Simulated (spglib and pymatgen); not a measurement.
Y$_{2}$CuTe$_{2}$(SO$_{7}$)$_{2}$ in P-1

Space group P-1 (No. 2); a = 5.2194 Å, b = 7.9884 Å, c = 8.2472 Å, α = 62.22°, β = 74.22°, γ = 85.34°

```
atom  site  symmetry       x       y       z
----  ----  --------  ------  ------  ------
Y       2i         1  0.0737  0.2512  0.0180
Cu      1b        -1  0.0000  0.0000  0.5000
Te      2i         1  0.5118  0.2716  0.3445
S       2i         1  0.2518  0.7481  0.2498
O       2i         1  0.1375  0.5885  0.2404
O       2i         1  0.1413  0.7475  0.4340
O       2i         1  0.5462  0.7376  0.2128
O       2i         1  0.1752  0.9224  0.0923
O       2i         1  0.7497  0.4389  0.1092
O       2i         1  0.2715  0.1868  0.2557
O       2i         1  0.7510  0.0730  0.3415
```

Problem. List all atoms of the conventional cell.

Solution. 21 atoms, in fractional coordinates:

| atom | x | y | z |
|---|---|---|---|
| Y | 0.0737 | 0.2512 | 0.0180 |
| Y | 0.9263 | 0.7488 | 0.9820 |
| Cu | 0.0000 | 0.0000 | 0.5000 |
| Te | 0.4882 | 0.7284 | 0.6555 |
| Te | 0.5118 | 0.2716 | 0.3445 |
| S | 0.2518 | 0.7481 | 0.2498 |
| S | 0.7482 | 0.2519 | 0.7502 |
| O | 0.1375 | 0.5885 | 0.2404 |
| O | 0.8625 | 0.4115 | 0.7596 |
| O | 0.1413 | 0.7475 | 0.4340 |
| O | 0.8587 | 0.2525 | 0.5660 |
| O | 0.4538 | 0.2624 | 0.7872 |
| O | 0.5462 | 0.7376 | 0.2128 |
| O | 0.1752 | 0.9224 | 0.0923 |
| O | 0.8248 | 0.0776 | 0.9077 |
| O | 0.2503 | 0.5611 | 0.8908 |
| O | 0.7497 | 0.4389 | 0.1092 |
| O | 0.2715 | 0.1868 | 0.2557 |
| O | 0.7285 | 0.8132 | 0.7443 |
| O | 0.2490 | 0.9270 | 0.6585 |
| O | 0.7510 | 0.0730 | 0.3415 |

Structure: Materials Project mp-1190208, relaxed with DFT. (spglib and pymatgen; tolerance 0.01 Å.)
